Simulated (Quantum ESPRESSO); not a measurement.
Rb2TlInF6, space group Fm-3m (No. 225):

```
InRb2TlF6
1.0
    0.00000     4.76250     4.76250
    4.76250     0.00000     4.76250
    4.76250     4.76250     0.00000
Rb Tl In F
2 1 1 6
Direct
  0.75000   0.75000   0.75000
  0.25000   0.25000   0.25000
  0.00000   0.00000   0.00000
  0.50000   0.50000   0.50000
  0.72159   0.27841   0.27841
  0.27841   0.72159   0.72159
  0.27841   0.72159   0.27841
  0.72159   0.27841   0.72159
  0.27841   0.27841   0.72159
  0.72159   0.72159   0.27841
```
The cell comes from the Materials Project (a computed structure). It is Rb2TlInF6 in Fm-3m; whether this form has been observed was not checked. Stability against distortions was not tested.

```
site  Wyckoff letter  site symmetry
----  --------------  -------------
Rb                 c           -43m
Tl                 a           m-3m
In                 b           m-3m
F                  e            4mm
```

Cores are frozen. Against all-electron runs on small test molecules, this scheme's |Vzz| missed by −6 to +4 % (−29 % in KF) on F.

### Question
Where does symmetry force the field gradient to vanish or to be axial, and what does a PBE PAW density (pw.x of a modified build of Quantum ESPRESSO, JTH datasets) with the all-electron reconstruction of Petrilli and co-workers give?

### Answer
| site | by symmetry | Vzz (a.u.) | η_Q |
|---|---|---|---|
| Rb | vanishes (cubic site) | 0 | – |
| Tl | vanishes (cubic site) | 0 | – |
| In | vanishes (cubic site) | 0 | – |
| F | axial, η = 0 (an axis of order 3 or more) | 0.838 | 0.00 |
